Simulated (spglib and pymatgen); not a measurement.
Space group Pnma (No. 62); a = 7.220 Å, b = 5.552 Å, c = 10.979 Å, α = 90.00°, β = 90.00°, γ = 90.00°

| atom | site | symmetry | x | y | z |
|---|---|---|---|---|---|
| Sr | 4c | .m. | 0.0197 | 0.2500 | 0.2175 |
| Sr | 4c | .m. | 0.1797 | 0.7500 | 0.4153 |
| W | 4c | .m. | 0.1865 | 0.7500 | 0.0643 |
| O | 8d | 1 | 0.1604 | 0.0015 | 0.6104 |
| O | 4a | -1 | 0.0000 | 0.0000 | 0.0000 |
| O | 4c | .m. | 0.2260 | 0.2500 | 0.3958 |
| O | 4c | .m. | 0.0395 | 0.7500 | 0.2046 |

The cell is strained by +3 % along [010]; perpendicular directions and fractional coordinates are kept.

### Question
What space group results, and how do the sites split?

### Answer
Orthorhombic, point group mmm (order 8, from 8), Pearson symbol oP32. Geometry alone; nothing is said of energy. Sites in one of the equivalent settings:

Space group Pnma (No. 62); a = 7.2200 Å, b = 5.7187 Å, c = 10.9794 Å, α = β = γ = 90.00°

```csv
atom,site,symmetry,x,y,z
Sr,4c,.m.,0.0197,0.2500,0.2175
Sr,4c,.m.,0.1797,0.7500,0.4153
W,4c,.m.,0.1865,0.7500,0.0643
O,8d,1,0.1604,0.0015,0.6104
O,4a,-1,0.0000,0.0000,0.0000
O,4c,.m.,0.2260,0.2500,0.3958
O,4c,.m.,0.0395,0.7500,0.2046
```

Coordinates from mp-772676 of the Materials Project (computed, not measured). Analysis: spglib and pymatgen, 0.01 Å.
